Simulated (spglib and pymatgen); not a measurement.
```cif
data_Bi4Cl24In4Rb8
_chemical_formula_sum 'Rb8 In4 Bi4 Cl24'
_space_group_name_H-M_alt 'Fm-3m'
_space_group_IT_number 225
_space_group_name_Hall '-F 4 2 3'
_cell_length_a 11.40993
_cell_length_b 11.40993
_cell_length_c 11.40993
_cell_angle_alpha 90.000
_cell_angle_beta 90.000
_cell_angle_gamma 90.000
loop_
_atom_site_label
_atom_site_type_symbol
_atom_site_symmetry_multiplicity
_atom_site_Wyckoff_symbol
_atom_site_fract_x
_atom_site_fract_y
_atom_site_fract_z
_atom_site_occupancy
Rb1 Rb 8 c 0.25000 0.25000 0.25000 1
In1 In 4 b 0.50000 0.50000 0.50000 1
Bi1 Bi 4 a 0.00000 0.00000 0.00000 1
Cl1 Cl 24 e 0.00000 0.00000 0.23906 1
```

Question: Decompose the zone-centre vibrations into irreducible representations and say which are IR or Raman active.

Answer: Point group m-3m, 10 atoms in the primitive cell, 30 modes. Γ = A1g + Eg + T1g + 2T2g + 5T1u + T2u. Acoustic: T1u. IR active: 4T1u. Raman active: A1g + Eg + 2T2g. Silent: T1g + T2u. (Labels as in phonopy's character tables, standard setting.)

Structure: Materials Project mp-1114071, relaxed with DFT. (spglib and pymatgen; tolerance 0.01 Å.)
